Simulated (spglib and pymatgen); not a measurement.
# TmNiAs: one structure

This cell was written in a non-standard basis with a shifted origin.

```
CELL_PARAMETERS angstrom
     -3.97633     0.00000     0.00000
      0.00000     0.00000     3.84965
     -1.98817     3.44360     3.84965
ATOMIC_POSITIONS crystal
  As 0.49290 0.74265 0.06803
  Ni 0.82623 0.40932 0.40137
  Tm 0.15957 0.57598 0.73470
```

Q: Find the space group, the conventional cell and the occupied Wyckoff positions.

A: Hexagonal, point group -6m2, Pearson symbol hP3; the primitive cell holds 3 atoms. Sites, in one of the equivalent choices of origin:

Space group P-6m2 (No. 187); a = b = 3.9763 Å, c = 3.8497 Å, α = β = 90.00°, γ = 120.00°

| atom | site | symmetry | x | y | z |
|---|---|---|---|---|---|
| Tm | 1b | -6m2 | 0.0000 | 0.0000 | 0.5000 |
| Ni | 1c | -6m2 | 0.3333 | 0.6667 | 0.0000 |
| As | 1e | -6m2 | 0.6667 | 0.3333 | 0.0000 |

Structure: Materials Project mp-1207181, relaxed with DFT. Worked out with spglib and pymatgen to 0.01 Å.
